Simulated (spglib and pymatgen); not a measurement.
Space group Fd-3m, origin choice 1 (No. 227); a = b = c = 11.0247 Å, α = β = γ = 90.00°

| atom | site | symmetry | x | y | z |
|---|---|---|---|---|---|
| Fe | 32e | .3m | 0.3314 | 0.3314 | 0.3314 |
| Fe | 16c | .-3m | 0.1250 | 0.1250 | 0.1250 |
| W | 48f | 2.mm | 0.0000 | 0.0000 | 0.3049 |
| C | 8b | -43m | 0.5000 | 0.5000 | 0.5000 |

Q: Do the factor-group analysis of the Γ-point phonons.

A: Point group m-3m, 26 atoms in the primitive cell, 78 modes. Γ = 2A1g + 2Eg + 3T1g + 6T2g + 3A2u + 3Eu + 8T1u + 4T2u. Acoustic: T1u. IR active: 7T1u. Raman active: 2A1g + 2Eg + 6T2g. Silent: 3T1g + 3A2u + 3Eu + 4T2u. (Labels as in phonopy's character tables, standard setting.)

Structure: Materials Project mp-624243, relaxed with DFT. Worked out with spglib and pymatgen to 0.01 Å.
